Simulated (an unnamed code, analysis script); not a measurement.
# Collinear and non-collinear states of NiH2O2, part 2 of 2

Aim: rank collinear and non-collinear patterns of moments in one cell of NiH2O2.

unnamed code; PBE, PAW set soft_2.

So far, largest spin moment in the atom's sphere (μB): step 3 (start: ferro) 1.54.

In doubt: warnings of the run leave room for a lower electronic state (analysis script), so energies may not be the lowest and differences between runs may mislead.

## (4) Start: collinear ++-

Level of this step: unnamed-code DFT on spinors from a typed pattern of moment directions (unnamed code).

A symmetric pattern; a run keeps it where it is stationary.

File input.yaml:

```yaml
crystal:
  lattice:
    - [-4.6902, -2.7078882326, 0.0]
    - [-4.6902, 2.7078882326, 0.0]
    - [-3.1268, 0.0, -4.606]
  atoms:
    - { symbol: Ni, position: [0.6666666667, 0.6666666667, 0.0], spin: 1.58, spin_axis: [0.0, 0.0, 1.0] }
    - { symbol: Ni, position: [0.3333333333, 0.3333333333, 0.0], spin: 1.58, spin_axis: [0.0, 0.0, 1.0] }
    - { symbol: Ni, position: [0.0, 0.0, 0.0], spin: 1.58, spin_axis: [0.0, 0.0, -1.0] }
    - { symbol: H, position: [0.4845666667, 0.1512333334, 0.5463] }
    - { symbol: H, position: [0.1512333333, 0.8179, 0.5463] }
    - { symbol: H, position: [0.8179, 0.4845666667, 0.5463] }
    - { symbol: H, position: [0.5154333333, 0.8487666666, 0.4537] }
    - { symbol: H, position: [0.1821, 0.5154333333, 0.4537] }
    - { symbol: H, position: [0.8487666667, 0.1821, 0.4537] }
    - { symbol: O, position: [0.4051, 0.0717666667, 0.7847] }
    - { symbol: O, position: [0.0717666667, 0.7384333334, 0.7847] }
    - { symbol: O, position: [0.7384333333, 0.4051, 0.7847] }
    - { symbol: O, position: [0.5949, 0.9282333333, 0.2153] }
    - { symbol: O, position: [0.2615666667, 0.5949, 0.2153] }
    - { symbol: O, position: [0.9282333333, 0.2615666666, 0.2153] }
kpoints:
  mp_grid: { grid: [4, 4, 4] }
hamiltonian:
  xc: pbe
scf:
  occupations: { method: methfessel_paxton, width: 0.05 }
  max_iter: 120
  convergence: { dr2_threshold: 1.0e-08 }
basis:
  ecutwfc: 420.0
magnetization:
  noncollinear: true
output:
  write_density: true
  write_potential: true
  elf: true
  volumetric_format: npy
```

On the command line:

```console
> dft run input.yaml --threads 1 --pin off --max-ram 2048MiB --backend cpu --events-out ev --progress --plain --runs-dir out
```

Numbers of over 12 decimals in the logs are rounded to 6 here.

Log:

```text
[...]
Crystal: 15 atoms, lattice volume = 116.997 Å³
Basis set: ecut = 420 eV, 2283 PW (Γ)
Bands: 66, of which v1, the nominal top of the filled ones, is band 48 counted from 1 (47 counted from 0)
Symmetry: 6 space group operations
[...]
k-points: 14 of 64
[...]
Starting moments: Σ|m| = 4.74 μB on 3 of 15 sites
[...]
k-point 0: bands = [... 44 lower, 0.1633, 0.1633, 2.1709, 2.2654, 2.2723, 2.3724, 2.4579, 2.4579, ... 74 higher]
  k-point 1: bands = [... 44 lower, 0.5488, 0.5488, 1.8258, 1.8890, 1.9112, 2.0046, 2.3305, 2.3305, ... 74 higher]
  k-point 2: bands = [... 44 lower, 0.4056, 0.4130, 0.4529, 0.4529, 1.9368, 2.0283, 2.0365, 2.1344, ... 74 higher]
  k-point 13: bands = [... 44 lower, 0.7381, 0.8339, 0.8507, 0.9636, 2.0445, 2.1457, 2.1528, 2.2737, ... 74 higher]
[key lines of the parts left out:]
SCF converged after 3 iterations
Magnetization: |M| = 2.0000 μB,  M = (+0.0000, +0.0000, +2.0000) μB
Free energy (F): -21015.021111 eV
Fermi energy:    8.207615 eV
```

It took 82 s on 1 thread of Arm Neoverse V1, shared host; peak memory 0.76 GiB.

It ends ferrimagnetic; the largest site carries 1.55 μB.

Spin moment in the atom's sphere by atom:

| atom | x (μB) | y (μB) | z (μB) | size |
| --- | --- | --- | --- | --- |
| Ni1 | 0.00 | 0.00 | 1.55 | 1.55 |
| Ni2 | 0.00 | 0.00 | 1.55 | 1.55 |
| Ni3 | 0.00 | 0.00 | -1.53 | 1.53 |
| H4 | 0.00 | 0.00 | 0.00 | 0.00 |
| H5 | 0.00 | 0.00 | 0.00 | 0.00 |
| H6 | 0.00 | 0.00 | 0.00 | 0.00 |
| H7 | 0.00 | 0.00 | 0.00 | 0.00 |
| H8 | 0.00 | 0.00 | 0.00 | 0.00 |
| H9 | 0.00 | 0.00 | 0.00 | 0.00 |
| O10 | 0.00 | 0.00 | 0.03 | 0.03 |
| O11 | 0.00 | 0.00 | 0.03 | 0.03 |
| O12 | 0.00 | 0.00 | 0.03 | 0.03 |
| O13 | 0.00 | 0.00 | 0.03 | 0.03 |
| O14 | 0.00 | 0.00 | 0.03 | 0.03 |
| O15 | 0.00 | 0.00 | 0.03 | 0.03 |

## (5) Start: random 1

Random directions favour no pattern, so the moments can find one that was not thought of.

input.yaml, as its differences from that of step 4:

```diff
@@ -6,5 +6,5 @@
   atoms:
-    - { symbol: Ni, position: [0.6666666667, 0.6666666667, 0.0], spin: 1.58, spin_axis: [0.0, 0.0, 1.0] }
-    - { symbol: Ni, position: [0.3333333333, 0.3333333333, 0.0], spin: 1.58, spin_axis: [0.0, 0.0, 1.0] }
-    - { symbol: Ni, position: [0.0, 0.0, 0.0], spin: 1.58, spin_axis: [0.0, 0.0, -1.0] }
+    - { symbol: Ni, position: [0.6666666667, 0.6666666667, 0.0], spin: 1.58, spin_axis: [0.800377, 0.599076, -0.022469] }
+    - { symbol: Ni, position: [0.3333333333, 0.3333333333, 0.0], spin: 1.58, spin_axis: [-0.388964, -0.467679, 0.793715] }
+    - { symbol: Ni, position: [0.0, 0.0, 0.0], spin: 1.58, spin_axis: [0.133017, 0.989946, 0.048088] }
     - { symbol: H, position: [0.4845666667, 0.1512333334, 0.5463] }
@@ -33,6 +33 @@
   noncollinear: true
-output:
-  write_density: true
-  write_potential: true
-  elf: true
-  volumetric_format: npy
```

Log:

```text
[...]
Crystal: 15 atoms, lattice volume = 116.997 Å³
Basis set: ecut = 420 eV, 2283 PW (Γ)
Bands: 126, of which v1, the nominal top of the filled ones, is band 96 counted from 1 (95 counted from 0)
Symmetry: 3 space group operations
[...]
k-points: 24 of 64
[...]
Starting moments: Σ|m| = 4.74 μB on 3 of 15 sites
[...]
site 11: m = (+0.0000, -0.0000, -0.0000) μB, |m| = 0.0000 μB  (R = 0.45 Å)
  site 12: m = (+0.0000, -0.0000, -0.0000) μB, |m| = 0.0000 μB  (R = 0.45 Å)
  site 13: m = (+0.0000, -0.0000, -0.0000) μB, |m| = 0.0000 μB  (R = 0.45 Å)
  site 14: m = (+0.0000, -0.0000, -0.0000) μB, |m| = 0.0000 μB  (R = 0.45 Å)
Free energy (F): -21015.029456 eV
[...]
Internal energy: -21015.029456 eV  (E = F + TS)
E sigma→0 (E₀):  -21015.029456 eV
Fermi energy:    8.209062 eV
[...]
[key lines of the parts left out:]
SCF converged after 65 iterations
Magnetization: |M| = 0.0010 μB,  M = (+0.0005, -0.0002, -0.0009) μB
```

Elapsed: 10 min, on 1 thread; peak memory 0.88 GiB.

It ends coplanar compensated; the largest site carries 1.54 μB.

Spin moment in the atom's sphere by atom:

| atom | x (μB) | y (μB) | z (μB) | size |
| --- | --- | --- | --- | --- |
| Ni1 | 1.50 | -0.10 | -0.32 | 1.54 |
| Ni2 | -0.79 | -1.27 | 0.39 | 1.54 |
| Ni3 | -0.72 | 1.36 | -0.07 | 1.54 |
| H4 | 0.00 | 0.00 | 0.00 | 0.00 |
| H5 | 0.00 | 0.00 | 0.00 | 0.00 |
| H6 | 0.00 | 0.00 | 0.00 | 0.00 |
| H7 | 0.00 | 0.00 | 0.00 | 0.00 |
| H8 | 0.00 | 0.00 | 0.00 | 0.00 |
| H9 | 0.00 | 0.00 | 0.00 | 0.00 |
| O10 | 0.00 | 0.00 | 0.00 | 0.00 |
| O11 | 0.00 | 0.00 | 0.00 | 0.00 |
| O12 | 0.00 | 0.00 | 0.00 | 0.00 |
| O13 | 0.00 | 0.00 | 0.00 | 0.00 |
| O14 | 0.00 | 0.00 | 0.00 | 0.00 |
| O15 | 0.00 | 0.00 | 0.00 | 0.00 |

## (6) Start: random 2

input.yaml, as its differences from that of step 5:

```diff
@@ -6,5 +6,5 @@
   atoms:
-    - { symbol: Ni, position: [0.6666666667, 0.6666666667, 0.0], spin: 1.58, spin_axis: [0.800377, 0.599076, -0.022469] }
-    - { symbol: Ni, position: [0.3333333333, 0.3333333333, 0.0], spin: 1.58, spin_axis: [-0.388964, -0.467679, 0.793715] }
-    - { symbol: Ni, position: [0.0, 0.0, 0.0], spin: 1.58, spin_axis: [0.133017, 0.989946, 0.048088] }
+    - { symbol: Ni, position: [0.6666666667, 0.6666666667, 0.0], spin: 1.58, spin_axis: [-0.140409, 0.359705, 0.922441] }
+    - { symbol: Ni, position: [0.3333333333, 0.3333333333, 0.0], spin: 1.58, spin_axis: [0.589316, 0.749103, 0.302575] }
+    - { symbol: Ni, position: [0.0, 0.0, 0.0], spin: 1.58, spin_axis: [-0.857312, 0.483867, 0.175751] }
     - { symbol: H, position: [0.4845666667, 0.1512333334, 0.5463] }
```

Log:

```text
[...]
Crystal: 15 atoms, lattice volume = 116.997 Å³
Basis set: ecut = 420 eV, 2283 PW (Γ)
Bands: 126, of which v1, the nominal top of the filled ones, is band 96 counted from 1 (95 counted from 0)
Symmetry: 3 space group operations
[...]
k-points: 24 of 64
[...]
Starting moments: Σ|m| = 4.74 μB on 3 of 15 sites
[...]
site 11: m = (+0.0000, -0.0000, +0.0000) μB, |m| = 0.0000 μB  (R = 0.45 Å)
  site 12: m = (+0.0000, -0.0000, +0.0000) μB, |m| = 0.0000 μB  (R = 0.45 Å)
  site 13: m = (+0.0000, -0.0000, +0.0000) μB, |m| = 0.0000 μB  (R = 0.45 Å)
  site 14: m = (+0.0000, -0.0000, +0.0000) μB, |m| = 0.0000 μB  (R = 0.45 Å)
Free energy (F): -21015.029456 eV
[...]
Internal energy: -21015.029456 eV  (E = F + TS)
E sigma→0 (E₀):  -21015.029456 eV
Fermi energy:    8.209100 eV
[...]
[key lines of the parts left out:]
SCF converged after 42 iterations
Magnetization: |M| = 0.0007 μB,  M = (+0.0002, -0.0001, +0.0006) μB
```

The job ended after 5.5 min (1 thread; peak memory 0.88 GiB).

It ends coplanar compensated; the largest site carries 1.54 μB.

Spin moment in the atom's sphere by atom:

| atom | x (μB) | y (μB) | z (μB) | size |
| --- | --- | --- | --- | --- |
| Ni1 | -0.08 | -0.29 | 1.51 | 1.54 |
| Ni2 | 1.34 | 0.39 | -0.64 | 1.54 |
| Ni3 | -1.27 | -0.10 | -0.87 | 1.54 |
| H4 | 0.00 | 0.00 | 0.00 | 0.00 |
| H5 | 0.00 | 0.00 | 0.00 | 0.00 |
| H6 | 0.00 | 0.00 | 0.00 | 0.00 |
| H7 | 0.00 | 0.00 | 0.00 | 0.00 |
| H8 | 0.00 | 0.00 | 0.00 | 0.00 |
| H9 | 0.00 | 0.00 | 0.00 | 0.00 |
| O10 | 0.00 | 0.00 | 0.00 | 0.00 |
| O11 | 0.00 | 0.00 | 0.00 | 0.00 |
| O12 | 0.00 | 0.00 | 0.00 | 0.00 |
| O13 | 0.00 | 0.00 | 0.00 | 0.00 |
| O14 | 0.00 | 0.00 | 0.00 | 0.00 |
| O15 | 0.00 | 0.00 | 0.00 | 0.00 |

## (7) Start: 120 degrees in the xy plane

input.yaml, as its differences from that of step 6:

```diff
@@ -6,5 +6,5 @@
   atoms:
-    - { symbol: Ni, position: [0.6666666667, 0.6666666667, 0.0], spin: 1.58, spin_axis: [-0.140409, 0.359705, 0.922441] }
-    - { symbol: Ni, position: [0.3333333333, 0.3333333333, 0.0], spin: 1.58, spin_axis: [0.589316, 0.749103, 0.302575] }
-    - { symbol: Ni, position: [0.0, 0.0, 0.0], spin: 1.58, spin_axis: [-0.857312, 0.483867, 0.175751] }
+    - { symbol: Ni, position: [0.6666666667, 0.6666666667, 0.0], spin: 1.58, spin_axis: [1.0, 0.0, 0.0] }
+    - { symbol: Ni, position: [0.3333333333, 0.3333333333, 0.0], spin: 1.58, spin_axis: [-0.5, 0.866025, 0.0] }
+    - { symbol: Ni, position: [0.0, 0.0, 0.0], spin: 1.58, spin_axis: [-0.5, -0.866025, 0.0] }
     - { symbol: H, position: [0.4845666667, 0.1512333334, 0.5463] }
```

Log:

```text
[...]
Crystal: 15 atoms, lattice volume = 116.997 Å³
Basis set: ecut = 420 eV, 2283 PW (Γ)
Bands: 126, of which v1, the nominal top of the filled ones, is band 96 counted from 1 (95 counted from 0)
Symmetry: 18 space group operations + 18 with time reversal
[...]
k-points: 14 of 64
[...]
Starting moments: Σ|m| = 4.74 μB on 3 of 15 sites
[...]
site 11: m = (-0.0000, +0.0000, +0.0000) μB, |m| = 0.0000 μB  (R = 0.45 Å)
  site 12: m = (-0.0000, -0.0000, +0.0000) μB, |m| = 0.0000 μB  (R = 0.45 Å)
  site 13: m = (-0.0000, +0.0000, +0.0000) μB, |m| = 0.0000 μB  (R = 0.45 Å)
  site 14: m = (-0.0000, +0.0000, +0.0000) μB, |m| = 0.0000 μB  (R = 0.45 Å)
Free energy (F): -21015.029456 eV
[...]
Internal energy: -21015.029456 eV  (E = F + TS)
E sigma→0 (E₀):  -21015.029456 eV
Fermi energy:    8.209080 eV
[...]
[key lines of the parts left out:]
SCF converged after 18 iterations
Magnetization: |M| = 0.0000 μB,  M = (-0.0000, -0.0000, -0.0000) μB
```

The job ended after 83 s (1 thread; peak memory 0.72 GiB).

It ends coplanar compensated; the largest site carries 1.54 μB.

## (8) Start: umbrella

input.yaml, as its differences from that of step 7:

```diff
@@ -6,5 +6,5 @@
   atoms:
-    - { symbol: Ni, position: [0.6666666667, 0.6666666667, 0.0], spin: 1.58, spin_axis: [1.0, 0.0, 0.0] }
-    - { symbol: Ni, position: [0.3333333333, 0.3333333333, 0.0], spin: 1.58, spin_axis: [-0.5, 0.866025, 0.0] }
-    - { symbol: Ni, position: [0.0, 0.0, 0.0], spin: 1.58, spin_axis: [-0.5, -0.866025, 0.0] }
+    - { symbol: Ni, position: [0.6666666667, 0.6666666667, 0.0], spin: 1.58, spin_axis: [0.894427, 0.0, 0.447214] }
+    - { symbol: Ni, position: [0.3333333333, 0.3333333333, 0.0], spin: 1.58, spin_axis: [-0.447214, 0.774597, 0.447214] }
+    - { symbol: Ni, position: [0.0, 0.0, 0.0], spin: 1.58, spin_axis: [-0.447214, -0.774597, 0.447214] }
     - { symbol: H, position: [0.4845666667, 0.1512333334, 0.5463] }
```

Log:

```text
[...]
Crystal: 15 atoms, lattice volume = 116.997 Å³
Basis set: ecut = 420 eV, 2283 PW (Γ)
Bands: 126, of which v1, the nominal top of the filled ones, is band 96 counted from 1 (95 counted from 0)
Symmetry: 9 space group operations + 9 with time reversal
[...]
k-points: 24 of 64
[...]
Starting moments: Σ|m| = 4.74 μB on 3 of 15 sites
[...]
site 11: m = (-0.0000, +0.0000, +0.0000) μB, |m| = 0.0000 μB  (R = 0.45 Å)
  site 12: m = (-0.0000, -0.0000, +0.0000) μB, |m| = 0.0000 μB  (R = 0.45 Å)
  site 13: m = (-0.0000, +0.0000, +0.0000) μB, |m| = 0.0000 μB  (R = 0.45 Å)
  site 14: m = (-0.0000, -0.0000, +0.0000) μB, |m| = 0.0000 μB  (R = 0.45 Å)
Free energy (F): -21015.029456 eV
[...]
Internal energy: -21015.029456 eV  (E = F + TS)
E sigma→0 (E₀):  -21015.029456 eV
Fermi energy:    8.209069 eV
[...]
[key lines of the parts left out:]
SCF converged after 38 iterations
Magnetization: |M| = 0.0000 μB,  M = (-0.0000, +0.0000, +0.0000) μB
```

Wall time 4.9 min (1 thread); peak memory 0.89 GiB.

It ends coplanar compensated; the largest site carries 1.54 μB.

## (9) The textures side by side

The last two columns average e·e over the pairs of the two nearest shells of magnetic atoms: 1 is parallel, −1 opposed.

The states reached:

| start | final state | energy (meV/magnetic atom) | net moment (μB/cell) | mean moment (μB) | least moment (μB) | typed angles to the first (deg) | final angles to the first (deg) | triple product of the first three | mean cosine, nearest magnetic neighbours | second shell |
| --- | --- | --- | --- | --- | --- | --- | --- | --- | --- | --- |
| ferro | coplanar compensated | 0 | 0 | 1.541 | 1.541 | 0 0 | 120 120 | 0 | -0.5 | -0.5 |
| collinear ++- | ferrimagnetic | 2.782 | 2 | 1.546 | 1.528 | 0 180 | 0 180 | 0 | -0.33 | -0.33 |
| random 1 | coplanar compensated | 0 | 0.001 | 1.541 | 1.541 | 128 46 | 120 120 | 3.00e-4 | -0.5 | -0.5 |
| random 2 | coplanar compensated | 0 | 7.00e-4 | 1.541 | 1.541 | 62 63 | 120 120 | 0 | -0.5 | -0.5 |
| 120 degrees in the xy plane | coplanar compensated | 0 | 0 | 1.541 | 1.541 | 120 120 | 120 120 | 0 | -0.5 | -0.5 |
| umbrella | coplanar compensated | 0 | 0 | 1.541 | 1.541 | 102 102 | 120 120 | 0 | -0.5 | -0.5 |

## (10) Summary of results

| Quantity | Value |
| --- | --- |
| lowest state found | coplanar compensated |
| mean cosine between nearest magnetic neighbours there | -0.5 |
| net moment of the lowest state | 0 μB a cell |
| mean moment in the lowest state | 1.54 μB |

**Reading.** The lowest state found is coplanar compensated, reached from the start «ferro», 2.78 meV a magnetic atom under the next one (ferrimagnetic). The lowest collinear state among those run (ferrimagnetic) lies 2.78 meV a magnetic atom above a non-collinear one. 5 of the 6 converged starts end within 0.1 meV of the lowest. 4 starts left the typed angles, so their energies belong to the state reached. Without spin–orbit coupling only the angles between moments count. Only the listed patterns were tried. The 6 spinor runs took 26 min of wall time, added up.

[Logs and program files are shortened in this print: banners, set-up blocks, solver, clock and traceback lines can be left out without a mark of their own.]

[Logs are printed without paths, hosts, clocks, repeated set-up lines and the standing remarks that a program may print on its own settings, such as how far it seeks lower states.]

[Hosts, paths, dates, database ids (printed as entryN), source tags and the programs' standing remarks are cut or masked in the printed files.]
